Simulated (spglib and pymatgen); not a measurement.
Film: MgVCuO4, Cmcm (No. 63), a = 5.7961 Å, b = 8.7824 Å, c = 6.3399 Å, α = β = γ = 90.00°.

Substrate: GaN, P6₃mc (No. 186), a = b = 3.1889 Å, c = 5.1924 Å, α = β = 90.00°, γ = 120.00°; face (001).

Task: Find a small coincidence cell for low-index faces of MgVCuO4 on GaN (001), and its misfit.

Result: This is not unique; one that fits is lattice matching after Zur and McGill, cells up to 250 Å², about 3 % in length and 1 % in angle, strain as put on the film; geometry alone, chemistry at the interface ignored.

```
film face  film meshes  substrate meshes  area (Å²)  side 1 (Å)  side 2 (Å)  angle (°)  strain 1 (%)  strain 2 (%)
---------  -----------  ----------------  ---------  ----------  ----------  ---------  ------------  ------------
(100)             none                 –          –           –           –          –             –             –
(010)             none                 –          –           –           –          –             –             –
(001)             none                 –          –           –           –          –             –             –
(110)                6                24      211.4        8.44       25.31       81.8          +2.4          +3.0
```

GaN: The structure is the DFT-relaxed one (GGA, GGA+U or r2SCAN) of Materials Project entry mp-804.

Coordinates from mp-1103557 of the Materials Project (computed, not measured). Analysis: spglib and pymatgen, 0.01 Å.
